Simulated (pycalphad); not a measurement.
CALPHAD calculation (pycalphad, COST 507 light-alloy database (1999)), 1 atm. The data set is of 1999 and partly superseded. Amounts are mole fractions of atoms.

Task: Give the equilibrium state of Al-85.21Sn (wt.%) at 550 K.

Result: LIQUID, fraction 0.587, with 99.19 Sn wt.%; FCC_A1, fraction 0.413, with 0.04 Sn wt.%.

Task: Give the equilibrium state of Al-85.21Sn (wt.%) at 400 K.

Result: BCT_A5, fraction 0.568, with 99.95 Sn wt.%; FCC_A1, fraction 0.432, with <0.01 Sn wt.%.

FCC_A1 is fcc; BCT_A5 is bct (Sn).
